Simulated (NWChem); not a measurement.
System: C3H7FSi; SMILES C(=C\C)/[SiH2]F

```xyz
12

C      0.2849    -2.9144    -0.0177
C     -0.0843    -1.4935    -0.3299
C      0.0315    -0.4461     0.5042
Si    -0.4946     1.2589     0.0081
F      0.7793     2.2544    -0.1189
H      0.6756    -3.0184     0.9995
H      1.0449    -3.2817    -0.7206
H     -0.5847    -3.5768    -0.1250
H     -0.4812    -1.3273    -1.3341
H      0.4333    -0.6292     1.5035
H     -1.4084     1.8644     1.0132
H     -1.1622     1.1789    -1.3187
```
Atoms are numbered in this order, from 1.

Computed with NWChem. Pople sets run with spherical d functions. All runs use the structure optimised with B3LYP/6-31G* (spherical d). B3LYP is NWChem's, with the RPA form of VWN correlation. Ions are spin-unrestricted doublets at the neutral geometry; other ion states weren't tried.

```tsv
level	vertical ionisation energy, ΔSCF (eV)	−ε(HOMO) (eV)	ΔSCF minus −ε(HOMO) (eV)
B3LYP/6-31G*	9.83	7.40	2.43
PBE/6-31G*	9.67	6.51	3.16
Hartree-Fock/6-31G*	[?]	[?]	[?]
M06-2X/6-31G*	9.97	8.89	1.08
LRC-wPBEh/6-31G*	9.93	9.56	0.37
```

Problem. Some entries are withheld; supply them.

Solution. 
- Hartree-Fock/6-31G*, vertical ionisation energy, ΔSCF (eV): 8.69
- Hartree-Fock/6-31G*, −ε(HOMO) (eV): 10.16
- Hartree-Fock/6-31G*, ΔSCF minus −ε(HOMO) (eV): -1.47
